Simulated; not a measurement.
C3H12BN, triplet, at the geometry of the source list (a higher spin typed on purpose: for a closed-shell molecule this is an excited state); the program with R2SCAN/6-31G**.

The input:
Input for the program:
```yaml
crystal:
  periodic: [false, false, false]
  atoms:
    - {symbol: B, position_ang: [0.73750000, 1.03520000, 0.98470000]}
    - {symbol: H, position_ang: [1.90450000, 0.92400000, 0.77220000]}
    - {symbol: H, position_ang: [0.32390000, 2.11630000, 0.70250000]}
    - {symbol: H, position_ang: [0.44290000, 0.70950000, 2.09220000]}
    - {symbol: C, position_ang: [0.28370000, 0.31700000, -1.41040000]}
    - {symbol: N, position_ang: [-0.02000000, -0.02810000, -0.02680000]}
    - {symbol: C, position_ang: [-1.46080000, 0.04080000, 0.18640000]}
    - {symbol: C, position_ang: [0.44840000, -1.38070000, 0.25100000]}
    - {symbol: H, position_ang: [-0.19710000, -0.37960000, -2.10670000]}
    - {symbol: H, position_ang: [1.36090000, 0.29130000, -1.56150000]}
    - {symbol: H, position_ang: [-0.06310000, 1.32760000, -1.61550000]}
    - {symbol: H, position_ang: [-1.68590000, -0.21350000, 1.22000000]}
    - {symbol: H, position_ang: [-1.99290000, -0.64740000, -0.48030000]}
    - {symbol: H, position_ang: [-1.80510000, 1.05680000, 0.00480000]}
    - {symbol: H, position_ang: [-0.04610000, -2.11190000, -0.39860000]}
    - {symbol: H, position_ang: [1.52390000, -1.43000000, 0.09490000]}
    - {symbol: H, position_ang: [0.24530000, -1.62730000, 1.29110000]}
basis:
  gaussian:
    orbitals: 6-31G__.json
hamiltonian:
  xc: r2scan
magnetization: {spin_polarized: false, initial_magnetization: 2}
```
The basis file holds 6-31G** in the JSON format of the Basis Set Exchange.

The log (banner, timings and long lists left out):

```
Functional definition: r2SCAN
1486 factors; their error is unknown
mean field evaluation 1: about -5453.2716 eV, gradient 5.6e1 eV
mean field evaluation 2: about -5438.2645 eV, gradient 8.9e1 eV
mean field evaluation 4: about -5460.8375 eV, gradient 1.1e1 eV
mean field evaluation 8: about -5460.6489 eV, gradient 1.2e1 eV
mean field evaluation 16: about -5461.4310 eV, gradient 5.1e-1 eV
mean field evaluation 32: about -5459.2473 eV, gradient 1.2e1 eV
mean field evaluation 64: about -5461.4366 eV, gradient 1.1e-2 eV
mean field evaluation 96: about -5453.7933 eV, gradient 5.0e1 eV
mean field evaluation 128: about -5461.5351 eV, gradient 2.0e-1 eV
mean field evaluation 160: about -5459.6902 eV, gradient 3.9e0 eV
mean field -5461.43656758 eV, -200.7040919637 hartree, gradient 1.5e-5 eV, S^2 2.000000; 16 other end points of the search recorded, 0 dependent functions left out
reference -5461.43657610 eV, -200.7040922769 hartree; 22, 20 occupied and 113, 115 virtual orbitals, 1486 factors
Total energy: -5461.43657610 eV, -200.7040922769 hartree
```
